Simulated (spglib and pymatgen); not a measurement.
A powder of K₂NaGaF₆ is cubic.

Simulated powder pattern, Cu Kα, λ = 1.54184 Å (kinematic, ideal powder, no thermal factors, no anomalous dispersion; the 18 strongest lines at most, above 1 %, up to 2θ = 90°):

| 2θ (°) | I/Imax (%) |
|---|---|
| 18.28 | 47 |
| 21.14 | 19 |
| 30.07 | 100 |
| 35.42 | 12 |
| 37.05 | 17 |
| 43.05 | 74 |
| 48.44 | 7.3 |
| 53.41 | 35 |
| 56.93 | 10.0 |
| 62.51 | 39 |
| 65.73 | 7.7 |
| 66.78 | 3.1 |
| 70.92 | 17 |
| 74.95 | 2.2 |
| 78.91 | 11 |
| 81.85 | 5.0 |
| 86.69 | 19 |
| 89.59 | 2.8 |

Question: Index the lines and give the lattice centring and cell parameters.

Answer: With 1/d² = (h² + k² + l²)/a², the values of sin²θ stand in the ratios 3 : 4 : 8 : 11 : 12 : 16 : 20 : 24 : 27 : 32 : 35 : 36 : 40 : 44 : 48 : 51 : 56 : 59. Centring F, a = b = c = 8.405 Å, α = β = γ = 90.00°. Lines: 18.28° (111), 21.14° (200), 30.07° (220), 35.42° (311), 37.05° (222), 43.05° (400), 48.44° (420), 53.41° (422), 56.93° (511)+(333), 62.51° (440), 65.73° (531), 66.78° (442)+(600), 70.92° (620), 74.95° (622), 78.91° (444), 81.85° (551)+(711), 86.69° (642), 89.59° (553)+(731). The structure behind the pattern has space group Fm-3m (No. 225); the lines alone need not fix it.

The structure is the DFT-relaxed one (GGA, GGA+U or r2SCAN) of Materials Project entry mp-1111106. Worked out with spglib and pymatgen to 0.01 Å.
